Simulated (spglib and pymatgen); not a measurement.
# TbSm: a form to analyse

A powder of TbSm is hexagonal.

Simulated powder pattern, Cu Kα, λ = 1.54184 Å (kinematic, ideal powder, no thermal factors, no anomalous dispersion; the 18 strongest lines at most, above 1 %, up to 2θ = 90°):

```tsv
2θ (°)	I/Imax (%)
28.08	23
30.53	25
32.04	100
41.95	16
49.69	20
55.22	21
58.05	3.1
59.45	23
60.36	16
63.54	3.1
67.01	4.0
70.86	3.4
77.45	7.9
79.86	2.4
81.87	14
84.69	8.5
87.85	4.0
89.08	5.8
```

Question: Assign Miller indices and find the cell.

Answer: Centring P, a = b = 3.6694 Å, c = 5.8570 Å, α = β = 90.00°, γ = 120.00°. Lines: 28.08° (1 0 -1 0), 30.53° (0002), 32.04° (1 0 -1 1), 41.95° (1 0 -1 2), 49.69° (1 1 -2 0), 55.22° (1 0 -1 3), 58.05° (2 0 -2 0), 59.45° (1 1 -2 2), 60.36° (2 0 -2 1), 63.54° (0004), 67.01° (2 0 -2 2), 70.86° (1 0 -1 4), 77.45° (2 0 -2 3), 79.86° (2 1 -3 0), 81.87° (2 1 -3 1), 84.69° (1 1 -2 4), 87.85° (2 1 -3 2), 89.08° (1 0 -1 5). The structure behind the pattern has space group P-6m2 (No. 187); the lines alone need not fix it.

The structure is the DFT-relaxed one (GGA, GGA+U or r2SCAN) of Materials Project entry mp-1187372. Worked out with spglib and pymatgen to 0.01 Å.
